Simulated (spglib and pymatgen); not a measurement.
**Cs₂RbTmCl₆ in Fm-3m**

Space group Fm-3m (No. 225); a = 11.4874 Å, b = 11.4874 Å, c = 11.4874 Å, α = 90.00°, β = 90.00°, γ = 90.00°

| atom | site | symmetry | x | y | z |
|---|---|---|---|---|---|
| Cs | 8c | -43m | 0.2500 | 0.2500 | 0.2500 |
| Rb | 4b | m-3m | 0.5000 | 0.5000 | 0.5000 |
| Tm | 4a | m-3m | 0.0000 | 0.0000 | 0.0000 |
| Cl | 24e | 4m.m | 0.0000 | 0.0000 | 0.2267 |

Task: Generate every atomic position in the conventional cell.

Result: 40 atoms, in fractional coordinates:

| atom | x | y | z |
|---|---|---|---|
| Cs | 0.2500 | 0.2500 | 0.2500 |
| Cs | 0.2500 | 0.2500 | 0.7500 |
| Cs | 0.2500 | 0.7500 | 0.2500 |
| Cs | 0.2500 | 0.7500 | 0.7500 |
| Cs | 0.7500 | 0.2500 | 0.2500 |
| Cs | 0.7500 | 0.2500 | 0.7500 |
| Cs | 0.7500 | 0.7500 | 0.2500 |
| Cs | 0.7500 | 0.7500 | 0.7500 |
| Rb | 0.0000 | 0.0000 | 0.5000 |
| Rb | 0.0000 | 0.5000 | 0.0000 |
| Rb | 0.5000 | 0.0000 | 0.0000 |
| Rb | 0.5000 | 0.5000 | 0.5000 |
| Tm | 0.0000 | 0.0000 | 0.0000 |
| Tm | 0.0000 | 0.5000 | 0.5000 |
| Tm | 0.5000 | 0.0000 | 0.5000 |
| Tm | 0.5000 | 0.5000 | 0.0000 |
| Cl | 0.0000 | 0.0000 | 0.2267 |
| Cl | 0.0000 | 0.0000 | 0.7733 |
| Cl | 0.0000 | 0.2267 | 0.0000 |
| Cl | 0.0000 | 0.2733 | 0.5000 |
| Cl | 0.0000 | 0.5000 | 0.2733 |
| Cl | 0.0000 | 0.5000 | 0.7267 |
| Cl | 0.0000 | 0.7267 | 0.5000 |
| Cl | 0.0000 | 0.7733 | 0.0000 |
| Cl | 0.2267 | 0.0000 | 0.0000 |
| Cl | 0.2267 | 0.5000 | 0.5000 |
| Cl | 0.2733 | 0.0000 | 0.5000 |
| Cl | 0.2733 | 0.5000 | 0.0000 |
| Cl | 0.5000 | 0.0000 | 0.2733 |
| Cl | 0.5000 | 0.0000 | 0.7267 |
| Cl | 0.5000 | 0.2267 | 0.5000 |
| Cl | 0.5000 | 0.2733 | 0.0000 |
| Cl | 0.5000 | 0.5000 | 0.2267 |
| Cl | 0.5000 | 0.5000 | 0.7733 |
| Cl | 0.5000 | 0.7267 | 0.0000 |
| Cl | 0.5000 | 0.7733 | 0.5000 |
| Cl | 0.7267 | 0.0000 | 0.5000 |
| Cl | 0.7267 | 0.5000 | 0.0000 |
| Cl | 0.7733 | 0.0000 | 0.0000 |
| Cl | 0.7733 | 0.5000 | 0.5000 |

Coordinates from mp-1111479 of the Materials Project (computed, not measured). Worked out with spglib and pymatgen to 0.01 Å.
